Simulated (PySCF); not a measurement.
Gas-phase reaction: 2 BF₃ + 4 NH₂ → 2 BF₃.NH₃ + N₂H₂

Computed with PySCF and rigid-rotor harmonic-oscillator thermochemistry at 1 bar. † marks an energy on the PBE0/def2-TZVP geometry and frequencies; other levels use their own. CCSD(T) freezes the core. 6-31G* has spherical d functions here. Open shells (unrestricted): NH₂ (multiplicity 2); the rest are closed-shell singlets. B3LYP is the form with VWN-RPA correlation. Adducts (BF₃.NH₃) have no counterpoise correction, and HF, PBE, BLYP, B3LYP and PBE0 lack dispersion. BF₃.NH₃: computed as isolated molecules; such fragments, hydroxides, amides, oligomers or adducts are transient or little studied in the gas. CCSD(T) isn't extrapolated to the basis-set limit; its ΔH°(298 K) is -804.4 kJ in def2-SVP and -779.8 kJ in def2-TZVPP. The harmonic model lacks anharmonicity and excited electronic states, which grow with temperature; levels with a mode under 35 cm⁻¹ are left out. Internal rotation in BF₃.NH₃ is treated as a harmonic vibration of one conformer, which makes the entropy rough.

ΔH° and ΔS° at 298 K: B3LYP/6-31G* -761 kJ, -466 J/K; CCSD(T)/def2-SVP† -804 kJ, -468 J/K; M06-2X/def2-TZVP† -822 kJ, -468 J/K; PBE/def2-SVP -871 kJ, -459 J/K; r2SCAN/def2-TZVP† -745 kJ, -468 J/K.

**Question.** With the heat capacities included, give log10 K (1 bar) at 500, 600, 1400, 1600, 2500 K from B3LYP/6-31G*, CCSD(T)/def2-SVP†, M06-2X/def2-TZVP†, PBE/def2-SVP, r2SCAN/def2-TZVP†.

**Answer.** 
```json
[
 {"T (K)": "500", "B3LYP/6-31G*": "55.1", "CCSD(T)/def2-SVP†": "59.5", "M06-2X/def2-TZVP†": "61.3", "PBE/def2-SVP": "67.0", "r2SCAN/def2-TZVP†": "53.3"},
 {"T (K)": "600", "B3LYP/6-31G*": "41.8", "CCSD(T)/def2-SVP†": "45.4", "M06-2X/def2-TZVP†": "47.0", "PBE/def2-SVP": "51.8", "r2SCAN/def2-TZVP†": "40.3"},
 {"T (K)": "1400", "B3LYP/6-31G*": "4.2", "CCSD(T)/def2-SVP†": "5.6", "M06-2X/def2-TZVP†": "6.3", "PBE/def2-SVP": "8.8", "r2SCAN/def2-TZVP†": "3.4"},
 {"T (K)": "1600", "B3LYP/6-31G*": "0.7", "CCSD(T)/def2-SVP†": "2.0", "M06-2X/def2-TZVP†": "2.6", "PBE/def2-SVP": "4.8", "r2SCAN/def2-TZVP†": "0.1"},
 {"T (K)": "2500", "B3LYP/6-31G*": "-7.7", "CCSD(T)/def2-SVP†": "-6.9", "M06-2X/def2-TZVP†": "-6.5", "PBE/def2-SVP": "-4.8", "r2SCAN/def2-TZVP†": "-8.1"}
]
```
